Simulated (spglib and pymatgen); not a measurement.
# Nd(Fe$_{2}$B)$_{6}$: a form to analyse

Space group R-3m, hexagonal axes (No. 166); a = b = 9.5875 Å, c = 7.4679 Å, α = β = 90.00°, γ = 120.00°

| atom | site | symmetry | x | y | z |
|---|---|---|---|---|---|
| Nd | 3a | -3m | 0.0000 | 0.0000 | 0.0000 |
| Fe | 18g | .2 | 0.3691 | 0.3691 | 0.5000 |
| Fe | 18h | .m | 0.0894 | 0.1787 | 0.3666 |
| B | 18h | .m | 0.1820 | 0.3640 | 0.0487 |

Q: List the spots of the zero-order Laue zone for the beam along [211].

A: one of each Friedel pair, out to 0.59 1/Å (kinematic intensities, thin crystal, no double diffraction; above 0.5 % of the strongest):

```tsv
hkl	g (1/Å)	d (Å)	I (%)
1 -1 -1	0.180	5.552	1.6
0 1 -1	0.180	5.552	1.6
1 0 -2	0.294	3.405	5.0
2 -3 -1	0.346	2.893	16
1 -3 1	0.346	2.893	16
2 -2 -2	0.360	2.776	44
0 2 -2	0.360	2.776	44
2 -1 -3	0.453	2.209	76
1 1 -3	0.453	2.209	76
3 -4 -2	0.510	1.960	41
1 -4 2	0.510	1.960	41
3 -3 -3	0.540	1.851	100
0 3 -3	0.540	1.851	100
3 -5 -1	0.542	1.846	11
2 -5 1	0.542	1.846	11
2 0 -4	0.587	1.703	34
```

The structure is the DFT-relaxed one (GGA, GGA+U or r2SCAN) of Materials Project entry mp-641957. Analysis: spglib and pymatgen, 0.01 Å.
